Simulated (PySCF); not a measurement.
Gas-phase reaction: Ga₂O + 2 F → 2 GaF + O

Computed with PySCF (xtb for GFN2) and rigid-rotor harmonic-oscillator thermochemistry at 1 bar. † marks an energy on the PBE0/def2-TZVP geometry and frequencies; other levels use their own. MP2 freezes the core. Open shells (unrestricted): F (multiplicity 2, electronic degeneracy 6), O (multiplicity 3, electronic degeneracy 9); the rest are closed-shell singlets. GFN2 has no spin-polarisation term. Spin-orbit splitting is ignored; it lowers the true energy and changes the entropy of F, O. Ga: all electrons, no relativistic terms. MP2 isn't extrapolated to the basis-set limit; its ΔH°(298 K) is -268.1 kJ in def2-SVP and -280.4 kJ in def2-TZVPP. The harmonic model lacks anharmonicity and excited electronic states, which grow with temperature; levels with a mode under 35 cm⁻¹ are left out. Soft modes under 120 cm⁻¹ make the harmonic entropy rough for Ga₂O.

ΔH° and ΔS° at 298 K: GFN2-xTB -37 kJ, 21 J/K; HF/def2-TZVP† -247 kJ, 9 J/K; MP2/def2-SVP† -268 kJ, 9 J/K; MP2/def2-TZVPP† -280 kJ, 9 J/K; PBE/def2-SVP -286 kJ, 6 J/K; PBE0/def2-TZVP -274 kJ, 9 J/K.

Problem. With the heat capacities included, give log10 K (1 bar) at 1000, 1200, 1800, 2000, 2500 K from GFN2-xTB, HF/def2-TZVP†, MP2/def2-SVP†, MP2/def2-TZVPP†, PBE/def2-SVP, PBE0/def2-TZVP.

Solution. 
```csv
T (K),GFN2-xTB,HF/def2-TZVP†,MP2/def2-SVP†,MP2/def2-TZVPP†,PBE/def2-SVP,PBE0/def2-TZVP
1000,2.8,13.1,14.3,14.9,15.0,14.6
1200,2.5,10.9,11.9,12.4,12.5,12.1
1800,1.8,7.2,7.8,8.2,8.2,8.0
2000,1.6,6.5,7.0,7.3,7.3,7.2
2500,1.4,5.1,5.5,5.8,5.7,5.7
```
